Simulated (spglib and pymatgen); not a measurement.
Simulated powder pattern, Co Kα, λ = 1.79026 Å (kinematic, ideal powder, no thermal factors, no anomalous dispersion; the 14 strongest lines at most, above 1 %, up to 2θ = 90°):

```json
[
 {"2θ (°)": "13.80", "I/Imax (%)": "43"},
 {"2θ (°)": "17.75", "I/Imax (%)": "100"},
 {"2θ (°)": "21.29", "I/Imax (%)": "14"},
 {"2θ (°)": "22.83", "I/Imax (%)": "24"},
 {"2θ (°)": "27.68", "I/Imax (%)": "18"},
 {"2θ (°)": "36.41", "I/Imax (%)": "48"},
 {"2θ (°)": "36.66", "I/Imax (%)": "32"},
 {"2θ (°)": "41.04", "I/Imax (%)": "37"},
 {"2θ (°)": "41.26", "I/Imax (%)": "14"},
 {"2θ (°)": "46.87", "I/Imax (%)": "16"},
 {"2θ (°)": "53.65", "I/Imax (%)": "19"},
 {"2θ (°)": "57.28", "I/Imax (%)": "9.9"},
 {"2θ (°)": "57.45", "I/Imax (%)": "13"},
 {"2θ (°)": "57.97", "I/Imax (%)": "26"}
]
```

Q: Pick the candidate that matches the pattern.
A) OsBr4, Pbca (No. 61), a = 6.3821 Å, b = 12.5978 Å, c = 14.8995 Å, α = β = γ = 90.00°
B) TaOs3, P6₃/mmc (No. 194), a = b = 5.5813 Å, c = 4.4458 Å, α = β = 90.00°, γ = 120.00°
C) TaBr5, C2/m (No. 12), a = 19.9689 Å, b = 19.0634 Å, c = 6.3584 Å, α = γ = 90.00°, β = 90.75°
D) OsPt4, R-3m, hexagonal axes (No. 166), a = b = 2.7964 Å, c = 34.1334 Å, α = β = 90.00°, γ = 120.00°

A: A, OsBr4, Pbca (No. 61), a = 6.3821 Å, b = 12.5978 Å, c = 14.8995 Å, α = β = γ = 90.00°

Other candidates: OsPt4, DFT-relaxed, Materials Project mp-1220039; TaBr5, DFT-relaxed, Materials Project mp-1203015; TaOs3, DFT-relaxed, Materials Project mp-1187248.

Structure: Materials Project mp-28301, relaxed with DFT. Analysis: spglib and pymatgen, 0.01 Å.
